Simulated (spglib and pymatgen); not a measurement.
The cell below is in an arbitrary setting: basis, origin, orientation and order of atoms are not standard.

```xyz
14
Lattice="2.9642 2.9642 -4.2878 -5.9283 0.0000 8.5756 0.0000 -5.9283 8.5756" Properties=species:S:1:pos:R:3 pbc="T T T"
Mg    -2.2904    -2.3494    10.9897
Mg    -0.8083    -0.8673     4.5580
Mg    -2.2904     0.6148     6.7019
Mg    -3.7725    -0.8673     8.8458
O     -3.7725    -0.8724     6.7472
O      0.6687     0.6148     0.2249
O     -2.2955     0.6148     4.6033
O      2.1559    -0.8622     2.3688
O     -0.8083    -0.8622     2.4594
O      0.6789    -2.3494     4.5127
O     -0.8083    -0.8724     6.6566
O     -2.2853    -2.3494     8.8911
V     -0.8083     0.6148     1.3421
V     -0.8083    -2.3494     7.7738
```

### Question
Determine the space group and list the independent atoms.

### Answer
Tetragonal, point group 4/mmm, Pearson symbol tI28; the primitive cell holds 14 atoms. Sites, in one of the equivalent choices of origin:

Space group I4₁/amd, origin choice 1 (No. 141); a = b = 5.928 Å, c = 8.576 Å, α = β = γ = 90.00°

```json
[
 {"atom": "Mg", "site": "8c", "symmetry": ".2/m.", "x": "0.0000", "y": "0.2500", "z": "0.1250"},
 {"atom": "V", "site": "4b", "symmetry": "-4m2", "x": "0.0000", "y": "0.0000", "z": "0.5000"},
 {"atom": "O", "site": "16h", "symmetry": ".m.", "x": "0.2509", "y": "0.0000", "z": "0.1197"}
]
```

Structure: Materials Project mp-30545, relaxed with DFT. (spglib and pymatgen; tolerance 0.01 Å.)
